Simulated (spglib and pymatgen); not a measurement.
Space group P-62m (No. 189); a = 7.716 Å, b = 7.716 Å, c = 4.073 Å, α = 90.00°, β = 90.00°, γ = 120.00°

```json
[
 {"atom": "Pr", "site": "3g", "symmetry": "m2m", "x": "0.4065", "y": "0.4065", "z": "0.5000"},
 {"atom": "Cd", "site": "3f", "symmetry": "m2m", "x": "0.0000", "y": "0.2504", "z": "0.0000"},
 {"atom": "Pd", "site": "2c", "symmetry": "-6..", "x": "0.3333", "y": "0.6667", "z": "0.0000"},
 {"atom": "Pd", "site": "1b", "symmetry": "-62m", "x": "0.0000", "y": "0.0000", "z": "0.5000"}
]
```

Q: What layers does a cut along (110) meet, and what is the surface unit cell?

A: Surface mesh 4.073 Å × 13.365 Å, angle 90.0°, area 54.43 Å². The stacking repeats (up to a lateral shift) every 3.858 Å. Layers (atoms within 0.1 Å grouped), per mesh:

```tsv
layer	height (Å)	atoms	gap to next (Å)
1	0.00	Cd2	0.96
2	0.96	Cd	0.36
3	1.32	Pr2	0.85
4	2.17	Pr	0.72
5	2.89	Pd3	0.97
```

The structure is the DFT-relaxed one (GGA, GGA+U or r2SCAN) of Materials Project entry mp-571641. Analysis: spglib and pymatgen, 0.01 Å.
